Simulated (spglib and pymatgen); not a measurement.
```cif
data_Ho3Pt3Sn3
_chemical_formula_sum 'Ho3 Sn3 Pt3'
_space_group_name_H-M_alt 'P-62m'
_space_group_IT_number 189
_space_group_name_Hall 'P -6 -2'
_cell_length_a 7.45022
_cell_length_b 7.45022
_cell_length_c 3.99946
_cell_angle_alpha 90.000
_cell_angle_beta 90.000
_cell_angle_gamma 120.000
loop_
_atom_site_label
_atom_site_type_symbol
_atom_site_symmetry_multiplicity
_atom_site_Wyckoff_symbol
_atom_site_fract_x
_atom_site_fract_y
_atom_site_fract_z
_atom_site_occupancy
Ho1 Ho 3 g 0.40544 0.40544 0.50000 1
Sn1 Sn 3 f 0.00000 0.25926 0.00000 1
Pt1 Pt 2 c 0.33333 0.66667 0.00000 1
Pt2 Pt 1 b 0.00000 0.00000 0.50000 1
```

Q: Decompose the zone-centre vibrations into irreducible representations and say which are IR or Raman active.

A: Point group -6m2, 9 atoms in the primitive cell, 27 modes. Γ = 2A1' + 2A2' + 7E' + A1'' + 4A2'' + 2E''. Acoustic: E' + A2''. IR active: 6E' + 3A2''. Raman active: 2A1' + 6E' + 2E''. Silent: 2A2' + A1''. (Labels as in phonopy's character tables, standard setting.)

Structure: Materials Project mp-30733, relaxed with DFT. (spglib and pymatgen; tolerance 0.01 Å.)
